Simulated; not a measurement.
Constitutional and geometric isomers with formula CH2S. Isolated molecules, 0 K electronic values unless said otherwise. One relaxed conformer stands for each flexible species; it need not be the lowest. Strings in code marks are SMILES.

Quantity: electronic energy of isomers of CH2S relative to `C=S`, in kcal/mol. The restricted reference of `C=S` and `[CH]S` is unstable towards unrestricted orbitals.

Case: `[CH]S` (H–C–S–H torsion 0°). Geometry of `[CH]S` (neutral, multiplicity 1, Å):

```xyz
4

C     -0.8880     0.4797     0.0024
S      0.7282     0.6626     0.0051
H     -1.1958    -0.5714    -0.0049
H      1.3556    -0.5709    -0.0026
```

Question: Give the electronic energy of isomers of CH2S relative to `C=S` at the level composite: frozen-core CCSD(T) with HF/cc-pV5Z and the correlation energy extrapolated as X^-3 from cc-pVQZ and cc-pV5Z, plus CCSDT(Q) minus CCSD(T) in cc-pVDZ // B3LYP-D3(BJ)/def2-TZVP.

Answer: 46.9 kcal/mol.
